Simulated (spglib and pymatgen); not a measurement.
## Zn(PO₃)₂: one structure

```
CELL_PARAMETERS angstrom
      4.86728    -4.43071     0.00000
      4.86728     4.43071     0.00000
     -1.55759     0.00000     4.71671
ATOMIC_POSITIONS crystal
  Zn 0.88304 0.11696 0.25000
  Zn 0.11696 0.88304 0.75000
  P  0.80300 0.62332 0.24081
  P  0.19700 0.37668 0.75919
  P  0.37668 0.19700 0.25919
  P  0.62332 0.80300 0.74081
  O  0.89238 0.40704 0.19092
  O  0.10762 0.59296 0.80908
  O  0.59296 0.10762 0.30908
  O  0.40704 0.89238 0.69092
  O  0.94804 0.80128 0.34120
  O  0.05196 0.19872 0.65880
  O  0.19872 0.05196 0.15880
  O  0.80128 0.94804 0.84120
  O  0.34517 0.35795 0.54074
  O  0.65483 0.64205 0.45926
  O  0.64205 0.65483 0.95926
  O  0.35795 0.34517 0.04074
```

Give the reciprocal lattice vectors (with 2π) and the volume of the Brillouin zone.

rows in 1/Å:
```
 0.6455  -0.7090   0.2131
 0.6455   0.7090   0.2131
 0.0000   0.0000   1.3321
```

Zone volume 1.219 Å⁻³.

How many irreducible k-points remain of a Γ-centred 8×8×10 mesh, with time reversal?

186 of 640.

Structure: Materials Project mp-8230, relaxed with DFT. (spglib and pymatgen; tolerance 0.01 Å.)
